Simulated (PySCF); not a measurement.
Gas-phase reaction: SnCl₂ + H₂ → SnHCl + HCl

Method: PySCF energies (xtb for GFN2) plus ideal-gas RRHO corrections (1 bar). † marks an energy on the PBE0/def2-TZVP geometry and frequencies; other levels use their own. All species are closed-shell singlets. Sn: scalar-relativistic def2 core potential, no spin-orbit coupling. SnHCl: computed as isolated molecules; such fragments, hydroxides, amides, oligomers or adducts are transient or little studied in the gas. The harmonic model lacks anharmonicity and excited electronic states, which grow with temperature; levels with a mode under 35 cm⁻¹ are left out. Soft modes under 120 cm⁻¹ make the harmonic entropy rough for SnCl₂.

ΔH° and ΔS° at 298 K: BLYP/def2-TZVP† 144 kJ, 24 J/K; GFN2-xTB 126 kJ, 24 J/K; HF/def2-TZVP† 123 kJ, 24 J/K; M06-2X/def2-TZVP† 151 kJ, 24 J/K.

Question: With the heat capacities included, give log10 K (1 bar) at 500, 800, 1400, 1600, 2000 K from BLYP/def2-TZVP†, GFN2-xTB, HF/def2-TZVP†, M06-2X/def2-TZVP†.

Answer: 
```csv
T (K),BLYP/def2-TZVP†,GFN2-xTB,HF/def2-TZVP†,M06-2X/def2-TZVP†
500,-13.9,-11.9,-11.6,-14.6
800,-8.3,-7.1,-6.9,-8.8
1400,-4.4,-3.6,-3.6,-4.6
1600,-3.7,-3.1,-3.0,-4.0
2000,-2.8,-2.2,-2.3,-3.0
```
